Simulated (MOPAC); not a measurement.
MOPAC input (PM7):

```
PM7 FORCE THERMO(298,298) PRECISE LET CHARGE=1 GEO-OK AUX(PRECISION=9) THREADS=1
HBN

B     0.00000000 1   -0.00000000 1   -0.77310152 1
N    -0.00000000 1    0.00000000 1    0.35792427 1
H     0.00000000 1   -0.00000000 1    1.34975108 1
```

Output:

```
 *******************************************************************************
 **                                                                           **
 **                              MOPAC v23.2.5                                **
 **                                                                           **
 *******************************************************************************
 ** MOPAC's Digital Object Identifier: https://doi.org/10.5281/zenodo.6511958 **
 **                                                                           **
 ** Please cite the open-source release paper for use of this MOPAC version:  **
 ** J. E. Moussa and J. J. P. Stewart (2026)                                  **
 ** MOPAC: An open-source semiempirical molecular orbital program             **
 ** J. Open Source Softw., 11(119), 8025, https://doi.org/10.21105/joss.08025 **
 *******************************************************************************

                              PM7 CALCULATION RESULTS

 *******************************************************************************
 *  PM7        - The PM7 Hamiltonian to be used
 *  GEO-OK     - OVERRIDE INTERATOMIC DISTANCE AND OTHER SAFETY CHECKS
 *
 *
 *
 *                 CHARGE ON SYSTEM = +1
 *
 *
 *
 *  LET        - OVERRIDE SOME SAFETY CHECKS
 *  PRECISE    - TIGHTER CRITERIA TO BE USED
 *  FORCE      - FORCE CALCULATION SPECIFIED
 *  AUX        - OUTPUT AUXILIARY INFORMATION
 *  THERMO     - THERMODYNAMIC QUANTITIES TO BE CALCULATED
 *******************************************************************************
PM7 FORCE THERMO(298,298) PRECISE LET CHARGE=1 GEO-OK AUX(PRECISION=9) THREADS=1
 HBN

   ATOM   CHEMICAL          X               Y               Z
  NUMBER   SYMBOL      (ANGSTROMS)     (ANGSTROMS)     (ANGSTROMS)

     1       B          0.00000000  *  -0.00000000  *  -0.77310152  *
     2       N         -0.00000000  *   0.00000000  *   0.35792427  *
     3       H          0.00000000  *  -0.00000000  *   1.34975108  *

          CARTESIAN COORDINATES

    NO.       ATOM           X           Y           Z

     1         B          0.0000     -0.0000     -0.7731
     2         N         -0.0000      0.0000      0.3579
     3         H          0.0000     -0.0000      1.3498

 General Reference for PM7:
 "Optimization of Parameters for Semiempirical Methods VI: More Modifications to the
 NDDO Approximations and Re-optimization of Parameters", J. J. P. Stewart, J. Mol. Mod., 1:32, 19 (2013)
 https://link.springer.com/article/10.1007/s00894-012-1667-x

           Empirical Formula: H N B  =     3 atoms

      MOLECULAR POINT GROUP   :   C*v

      RHF CALCULATION, NO. OF DOUBLY OCCUPIED LEVELS = 4

          HEAT OF FORMATION =     217.868902 KCALS/MOLE

          CARTESIAN COORDINATE DERIVATIVES

   NUMBER  ATOM         X            Y            Z

     1       B     -0.018863     0.000000     0.000000
     2       N      0.018854     0.000000     0.000000
     3       H      0.000009     0.000000     0.000000

 DIPOLE           X         Y         Z       TOTAL
 POINT-CHG.     3.304     0.000    -0.000     3.304
 HYBRID        -1.523     0.000     0.000     1.523
 SUM            1.781     0.000    -0.000     1.781

          GRADIENT NORM =   0.02667

          MOLECULAR WEIGHT =   25.82

          ROTATIONAL CONSTANTS IN CM(-1)

          A =    0.00000000   B =    1.69606502   C =    1.69606502

           PRINCIPAL MOMENTS OF INERTIA IN UNITS OF 10**(-40)*GRAM-CM**2

          A =        0.0000   B =       16.5045   C =       16.5045

          ORIENTATION OF MOLECULE IN FORCE CALCULATION

    NO.       ATOM         X         Y         Z

     1          B      -0.6963   -0.0000    0.0000
     2          N       0.4347   -0.0000    0.0000
     3          H       1.4266    0.0000   -0.0000

    FIRST DERIVATIVES WILL BE USED IN THE CALCULATION OF SECOND DERIVATIVES

    FOR POINT-GROUP C*v  THERE ARE  84 UNIQUE SYMMETRY FUNCTIONS.

(To convert to Hartree/Bohr^2, multiply by (10^(-21) x N x a0^2)/(4.184 x 627.51) =  0.0642)

           FORCE MATRIX IN MILLIDYNES/ANGSTROM

                  B  1       N  2       H  3
 ------------------------------------------
     B    1  12.532585
     N    2  12.080232  15.821940
     H    3   0.787903   3.836010   4.159243

          HEAT OF FORMATION =     217.868902 KCALS/MOLE

          ZERO POINT ENERGY       9.514 KCAL/MOL

           NORMAL COORDINATE ANALYSIS (Total motion = 1 Angstrom)

   Root No.       1         2         3         4

                 1 Pi      1 Pi      1 Sig     2 Sig

                1050.1    1050.1    1834.8    2719.8

   x  B    1    0.0000    0.0000    0.3744    0.0133
   y  B    1    0.0672   -0.0017    0.0000    0.0000
   z  B    1    0.0017    0.0672   -0.0000    0.0000
   x  N    2   -0.0000   -0.0000   -0.2628   -0.0758
   y  N    2   -0.1110    0.0028   -0.0000   -0.0000
   z  N    2   -0.0028   -0.1110    0.0000   -0.0000
   x  H    3    0.0000    0.0000   -0.3628    0.9109
   y  H    3    0.8215   -0.0208    0.0000    0.0000
   z  H    3    0.0208    0.8215   -0.0000   -0.0000

           MASS-WEIGHTED COORDINATE ANALYSIS (NORMAL COORDINATES)

   Root No.       1         2         3         4

                 1 Pi      1 Pi      1 Sig     2 Sig

                1050.1    1050.1    1834.8    2719.8

   x  B    1    0.0000    0.0000    0.7611    0.0457
   y  B    1    0.2325   -0.0059    0.0000    0.0000
   z  B    1    0.0059    0.2325   -0.0000    0.0000
   x  N    2   -0.0000   -0.0000   -0.6082   -0.2961
   y  N    2   -0.4372    0.0111   -0.0000   -0.0000
   z  N    2   -0.0111   -0.4372    0.0000   -0.0000
   x  H    3    0.0000    0.0000   -0.2252    0.9541
   y  H    3    0.8684   -0.0220    0.0000    0.0000
   z  H    3    0.0220    0.8684   -0.0000   -0.0000

          DESCRIPTION OF VIBRATIONS

 VIBRATION          2    1Pi         ATOM PAIR     ENERGY CONTRIBUTION    RADIAL
 FREQUENCY          1050.09         N 2 -- H 3         +93.7% ( 94.6%)      0.0%
 TRANSITION DIPOLE   0.7752         B 1 -- N 2          +6.3% ( 24.5%)      0.0%
 TRAVEL (Ang.)       0.2396
 REDUCED MASS        1.1181
 EFFECTIVE MASS      2.7274
 FORCE CONSTANT      0.7264

 VIBRATION          3    1Sig        ATOM PAIR     ENERGY CONTRIBUTION    RADIAL
 FREQUENCY          1834.84         B 1 -- N 2         +84.8% (100.1%)    100.0%
 TRANSITION DIPOLE   0.7609         N 2 -- H 3         +15.2% ( 42.4%)    100.0%
 TRAVEL (Ang.)       0.0814
 REDUCED MASS        5.5476
 EFFECTIVE MASS     11.8776
 FORCE CONSTANT     11.0041

 VIBRATION          4    2Sig        ATOM PAIR     ENERGY CONTRIBUTION    RADIAL
 FREQUENCY          2719.78         N 2 -- H 3         +97.2% ( 99.8%)    100.0%
 TRANSITION DIPOLE   1.6499         B 1 -- N 2          +2.8% ( 17.0%)    100.0%
 TRAVEL (Ang.)       0.1622
 REDUCED MASS        0.9428
 EFFECTIVE MASS      1.7087
 FORCE CONSTANT      4.1089

      SYMMETRY NUMBER FOR POINT-GROUP C*v =  1

          SYSTEM IS A GROUND STATE

 HBN

          MOLECULE IS LINEAR

          THERE ARE  4 GENUINE VIBRATIONS IN THIS SYSTEM
          THIS THERMODYNAMICS CALCULATION IS LIMITED TO
          MOLECULES WHICH HAVE NO INTERNAL ROTATIONS

                    CALCULATED THERMODYNAMIC PROPERTIES
                                          *
   TEMP. (K)   PARTITION FUNCTION   H.O.F.    ENTHALPY  HEAT CAPACITY ENTROPY
                                   KCAL/MOL   CAL/MOLE    CAL/K/MOL  CAL/K/MOL

 298.00  VIB.     0.1013D+01                    38.7256     0.6728     0.1553
         ROT.     0.1221D+03                   592.1869     1.9872    11.5357
         INT.     0.1237D+03                   630.9125     2.6600    11.6910
         TRA.     0.1269D+27                  1480.4672     4.9680    35.6802
         TOT.                      217.869    2111.3797     7.6280    47.3712

   *: NOTE: HEATS OF FORMATION ARE RELATIVE TO THE
            ELEMENTS IN THEIR STANDARD STATE AT 298K
              (=  Standard Enthalpy of Formation).

            Hvib:  Zero-point energy is not included.
                   frequencies of less than zero cm-1 are not included.
            Hrot = (3/2)RT
            Htra = (3/2)RT + pV = (5/2)RT

            Heat capacity is Cp, not Cv

          For more information, see: HTTP://OpenMOPAC.net/Manual/thermochemistry.html

           FORCE CONSTANT IN CARTESIAN COORDINATES (Millidynes/A)

    ATOM   CHEMICAL       X               Y               Z
   NUMBER   SYMBOL  FORCE CONSTANT  FORCE CONSTANT  FORCE CONSTANT

      1       B       12.520398        0.380213        0.380213
      2       N       15.630098        1.741108        1.741108
      3       H        4.099877        0.494086        0.494086

 **********************
 *                    *
 * JOB ENDED NORMALLY *
 *                    *
 **********************

 == MOPAC DONE ==
```

The dipole moment of an ion depends on the origin.
